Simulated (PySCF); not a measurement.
Gas-phase reaction: 2 TaCl3NH + 4 Cl → 2 TaCl5 + H2 + 2 N

Method: PySCF energies plus ideal-gas RRHO corrections (1 bar). † marks an energy on the PBE0/def2-TZVP geometry and frequencies. MP2 freezes the core. Open shells (unrestricted): Cl (multiplicity 2), N (multiplicity 4); the rest are closed-shell singlets. Spin-orbit splitting is ignored; it lowers the true energy and changes the entropy of Cl. Ta: scalar-relativistic def2 core potential, no spin-orbit coupling. TaCl3NH: computed as isolated molecules; such fragments, hydroxides, amides, oligomers or adducts are transient or little studied in the gas. MP2 isn't extrapolated to the basis-set limit.

MP2/def2-TZVPP† gives ΔH°(298 K) = -84 kJ.

Task: What do HF/def2-TZVP†, M06-2X/def2-TZVP†, ωB97M-V/def2-TZVP† give?

Result: HF/def2-TZVP†: -256 kJ; M06-2X/def2-TZVP†: -87 kJ; ωB97M-V/def2-TZVP†: -97 kJ. For scale, ΔH°(298 K) is -84 kJ at this level, -97 kJ at ωB97M-V/def2-TZVP†, and runs from -256 to 355 kJ over the 17 levels computed.
